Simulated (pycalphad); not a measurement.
Computed with pycalphad from the COST 507 light-alloy database (1999), at 1 atm. The database dates from 1999; later assessments differ in places, in temperatures and in the compounds included. The system is extrapolated from its subsystems; higher-order compounds may be missing. Amounts are mole fractions of atoms.

**Question.** Give the equilibrium state of Cr-2.185Zn-65.15Mg (wt.%) at 850 K.

**Answer.** 
```
T = 850.00 K, P = 101325 Pa, N = 1 mol of atoms
G = -35672 J/mol, H = 15622 J/mol, S = 60.35 J/(mol K)  (SER reference)
chemical potentials (J/mol): Cr -28650, Zn -74254, Mg -36837
phase             fraction      x(Cr)      x(Zn)      x(Mg)
HCP_A3              0.7614   3.56e-05     0.0074     0.9926
BCC_A2              0.1880     0.9999   8.84e-07   5.47e-05
LIQUID              0.0506   1.91e-06     0.0869     0.9131
```

**Question.** Give the equilibrium state of Cr-2.185Zn-65.15Mg (wt.%) at 600 K.

**Answer.** 
```
T = 600.00 K, P = 101325 Pa, N = 1 mol of atoms
G = -21902 J/mol, H = 7943 J/mol, S = 49.74 J/(mol K)  (SER reference)
chemical potentials (J/mol): Cr -17051, Zn -47405, Mg -22720
phase             fraction      x(Cr)      x(Zn)      x(Mg)
HCP_A3              0.8120   2.73e-05     0.0123     0.9877
BCC_A2              0.1880     1.0000   1.04e-06   4.53e-05
```

BCC_A2 is bcc; HCP_A3 is hcp.
